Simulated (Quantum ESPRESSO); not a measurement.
Field gradients of SrCaBr₄ from the PAW reconstruction of the field gradient on a scalar-relativistic PBE ground state (a modified build of Quantum ESPRESSO, JTH datasets), 20 Ha, k-mesh 4×4×5 through Γ:

```
CELL_PARAMETERS angstrom
      7.05436     0.00993     0.00000
      0.00993     7.05436     0.00000
      0.00000     0.00000     4.54733
ATOMIC_POSITIONS crystal
  Sr 0.00000 0.00000 0.00000
  Ca 0.50000 0.50000 0.50000
  Br 0.79529 0.20471 0.50000
  Br 0.20471 0.79529 0.50000
  Br 0.31121 0.31121 0.00000
  Br 0.68879 0.68879 0.00000
```
The cell was made here from a computed Materials Project entry: one of 2 Ca replaced by Sr, cell and atoms relaxed (PBE without dispersion, pw.x of Quantum ESPRESSO, symmetry kept). The parent is CaBr2 in P4₂/mnm; whether this form has been observed was not checked. The swapped cell is a model, not a known phase. Stability against distortions was not tested.

Vzz is the sum of three terms, each taken along its main axis: the smooth valence density, the ions (nucleus and frozen core) with the augmentation charges of all other spheres, and the all-electron minus smooth density in the atom's own sphere. The split hangs on the datasets.  Cores are frozen. Against all-electron runs on small test molecules, this scheme's |Vzz| missed by −5 % on Br. Sr, Ca had no test against all-electron runs. Where η passes 0.9 the sign of Vzz means little.

```json
[
 {"site": "Ca (atom 2)", "smooth valence density": "-0.065", "ions and other spheres": "0.065", "own sphere": "___", "Vzz (a.u.)": "___"},
 {"site": "Br1 (atoms 3, 4)", "smooth valence density": "0.130", "ions and other spheres": "-0.156", "own sphere": "___", "Vzz (a.u.)": "___"},
 {"site": "Br2 (atoms 5, 6)", "smooth valence density": "0.119", "ions and other spheres": "-0.149", "own sphere": "___", "Vzz (a.u.)": "___"}
]
```

Question: Fill in the missing entries.

Answer: 
- Ca (atom 2), own sphere: -0.092
- Ca (atom 2), Vzz (a.u.): -0.091
- Br1 (atoms 3, 4), own sphere: -1.055
- Br1 (atoms 3, 4), Vzz (a.u.): -1.081
- Br2 (atoms 5, 6), own sphere: -1.204
- Br2 (atoms 5, 6), Vzz (a.u.): -1.233
